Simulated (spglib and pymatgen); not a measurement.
# YbTl structure problem

```
CELL_PARAMETERS angstrom
      3.85988     0.00000     0.00000
      0.00000     3.85988     0.00000
      0.00000     0.00000     3.85988
ATOMIC_POSITIONS crystal
  Yb 0.50000 0.50000 0.50000
  Tl 0.00000 0.00000 0.00000
```

Task: Give it as an XYZ file.

Result: 
```xyz
2
Lattice="3.8599 0.0000 0.0000 0.0000 3.8599 0.0000 0.0000 0.0000 3.8599" Properties=species:S:1:pos:R:3 pbc="T T T"
Yb     1.9299     1.9299     1.9299
Tl     0.0000     0.0000     0.0000
```

Structure: Materials Project mp-11576, relaxed with DFT. (spglib and pymatgen; tolerance 0.01 Å.)
